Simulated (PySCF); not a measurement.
Gas-phase reaction: Si₂H₆ + 5 SiI₄ ⇌ 6 SiHI₃ + SiI₂

Computed with PySCF and rigid-rotor harmonic-oscillator thermochemistry at 1 bar. † marks an energy on the PBE0/def2-TZVP geometry and frequencies; other levels use their own. CCSD(T) freezes the core. All species are closed-shell singlets. B3LYP is the form with VWN-RPA correlation. I: scalar-relativistic def2 core potential, no spin-orbit coupling. CCSD(T) isn't extrapolated to the basis-set limit. The harmonic model lacks anharmonicity and excited electronic states, which grow with temperature; levels with a mode under 35 cm⁻¹ are left out. Internal rotation in Si₂H₆ is treated as a harmonic vibration of one conformer, which makes the entropy rough. Soft modes under 120 cm⁻¹ make the harmonic entropy rough for SiI₄, SiHI₃, SiI₂.

ΔH° and ΔS° at 298 K: B3LYP/def2-TZVP† 51 kJ, 230 J/K; BLYP/def2-TZVP† 35 kJ, 230 J/K; CCSD(T)/def2-SVP† 88 kJ, 230 J/K; HF/def2-TZVP† 28 kJ, 230 J/K; PBE/def2-SVP 91 kJ, 229 J/K.

### Question
With the heat capacities included, give log10 K (1 bar) at 1000, 1400, 1600, 1800, 2500 K from B3LYP/def2-TZVP†, BLYP/def2-TZVP†, CCSD(T)/def2-SVP†, HF/def2-TZVP†, PBE/def2-SVP.

### Answer
```json
[
 {"T (K)": "1000", "B3LYP/def2-TZVP†": "8.8", "BLYP/def2-TZVP†": "9.6", "CCSD(T)/def2-SVP†": "6.9", "HF/def2-TZVP†": "10.0", "PBE/def2-SVP": "6.7"},
 {"T (K)": "1400", "B3LYP/def2-TZVP†": "9.3", "BLYP/def2-TZVP†": "9.9", "CCSD(T)/def2-SVP†": "7.9", "HF/def2-TZVP†": "10.2", "PBE/def2-SVP": "7.8"},
 {"T (K)": "1600", "B3LYP/def2-TZVP†": "9.5", "BLYP/def2-TZVP†": "10.0", "CCSD(T)/def2-SVP†": "8.3", "HF/def2-TZVP†": "10.2", "PBE/def2-SVP": "8.1"},
 {"T (K)": "1800", "B3LYP/def2-TZVP†": "9.6", "BLYP/def2-TZVP†": "10.0", "CCSD(T)/def2-SVP†": "8.5", "HF/def2-TZVP†": "10.2", "PBE/def2-SVP": "8.4"},
 {"T (K)": "2500", "B3LYP/def2-TZVP†": "9.7", "BLYP/def2-TZVP†": "10.0", "CCSD(T)/def2-SVP†": "8.9", "HF/def2-TZVP†": "10.2", "PBE/def2-SVP": "8.8"}
]
```
